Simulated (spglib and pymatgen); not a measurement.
**Ce11O20: one structure**

Space group P-1 (No. 2); a = 6.729 Å, b = 6.749 Å, c = 10.247 Å, α = 96.17°, β = 90.12°, γ = 99.71°

| atom | site | symmetry | x | y | z |
|---|---|---|---|---|---|
| Ce | 1a | -1 | 0.0000 | 0.0000 | 0.0000 |
| Ce | 2i | 1 | 0.1778 | 0.1002 | 0.3643 |
| Ce | 2i | 1 | 0.1169 | 0.5530 | 0.1728 |
| Ce | 2i | 1 | 0.2727 | 0.6403 | 0.5258 |
| Ce | 2i | 1 | 0.3591 | 0.1463 | 0.7242 |
| Ce | 2i | 1 | 0.5285 | 0.2640 | 0.0821 |
| O | 2i | 1 | 0.8617 | 0.3436 | 0.0397 |
| O | 2i | 1 | 0.0360 | 0.1609 | 0.7990 |
| O | 2i | 1 | 0.0452 | 0.4304 | 0.3704 |
| O | 2i | 1 | 0.8458 | 0.0562 | 0.4352 |
| O | 2i | 1 | 0.3431 | 0.0356 | 0.9297 |
| O | 2i | 1 | 0.2003 | 0.2230 | 0.1530 |
| O | 2i | 1 | 0.3096 | 0.7974 | 0.3353 |
| O | 2i | 1 | 0.3640 | 0.3298 | 0.5416 |
| O | 2i | 1 | 0.5402 | 0.1805 | 0.2976 |
| O | 2i | 1 | 0.4673 | 0.5893 | 0.1269 |

Primitive lattice vectors (Å):
```
 6.7290   0.0000   0.0000
-1.1386   6.6519   0.0000
-0.0217  -1.1203  10.1851
```

Q: Compute the reciprocal basis b1, b2, b3 (a_i·b_j = 2π δ_ij).

A: rows in 1/Å:
```
0.9338  0.1598  0.0196
0.0000  0.9446  0.1039
0.0000  0.0000  0.6169
```

Zone volume 0.5441 Å⁻³.

Q: Reduce the Γ-centred 7×7×5 Monkhorst–Pack mesh by symmetry and time reversal: how many points are left?

A: 123 of 245.

Structure: Materials Project mp-505619, relaxed with DFT. (spglib and pymatgen; tolerance 0.01 Å.)
